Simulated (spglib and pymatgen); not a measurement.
**La(Sb₃Os)₄ structure problem**

The cell below is in an arbitrary setting: basis, origin, orientation and order of atoms are not standard.

```
La(Sb3Os)4
1.0
    0.00000    -9.36621     0.00000
    4.68311    -4.68311    -4.68311
    4.68311    -4.68311     4.68311
La Os Sb
1 4 12
Direct
  0.26444   0.52305   0.57860
  0.26444   0.02305   0.57860
  0.76444   0.52305   0.07860
  0.26444   0.52305   0.07860
  0.76444   0.02305   0.57860
  0.60483   0.02530   0.39557
  0.10708   0.86344   0.23821
  0.92405   0.70608   0.07635
  0.44747   0.68041   0.73596
  0.42180   0.18266   0.91899
  0.60483   0.34002   0.08085
  0.76669   0.68041   0.73596
  0.76219   0.36569   0.42124
  0.10708   0.18266   0.91899
  0.42180   0.86344   0.23821
  0.92405   0.02080   0.76163
  0.08141   0.36569   0.42124
```

**Question.** Reduce this cell to its standard setting and name the space group.

**Answer.** Cubic, point group m-3, Pearson symbol cI34; the primitive cell holds 17 atoms. Sites, in one of the equivalent choices of origin:

Space group Im-3 (No. 204); a = b = c = 9.366 Å, α = β = γ = 90.00°

```
atom  site  symmetry       x       y       z
----  ----  --------  ------  ------  ------
La      2a      m-3.  0.0000  0.0000  0.0000
Sb     24g       m..  0.0000  0.1574  0.3404
Os      8c      .-3.  0.2500  0.2500  0.2500
```

The structure is the DFT-relaxed one (GGA, GGA+U or r2SCAN) of Materials Project entry mp-1106066. (spglib and pymatgen; tolerance 0.01 Å.)
